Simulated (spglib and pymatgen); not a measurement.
Space group Fd-3m, origin choice 1 (No. 227); a = 7.7908 Å, b = 7.7908 Å, c = 7.7908 Å, α = 90.00°, β = 90.00°, γ = 90.00°

```csv
atom,site,symmetry,x,y,z
Pr,8b,-43m,0.5000,0.5000,0.5000
Pt,16c,.-3m,0.1250,0.1250,0.1250
```

**Question.** Which reflections appear in the electron diffraction pattern down [010]?

**Answer.** one of each Friedel pair, out to 0.81 1/Å (kinematic intensities, thin crystal, no double diffraction; above 0.5 % of the strongest):

```
hkl     g (1/Å)  d (Å)  I (%)
------  -------  -----  -----
202       0.363  2.754     35
2 0 -2    0.363  2.754     35
400       0.513  1.948     25
004       0.513  1.948     25
404       0.726  1.377    100
4 0 -4    0.726  1.377    100
602       0.812  1.232    7.3
6 0 -2    0.812  1.232    7.3
206       0.812  1.232    7.3
2 0 -6    0.812  1.232    7.3
```

Structure: Materials Project mp-1061, relaxed with DFT. Analysis: spglib and pymatgen, 0.01 Å.
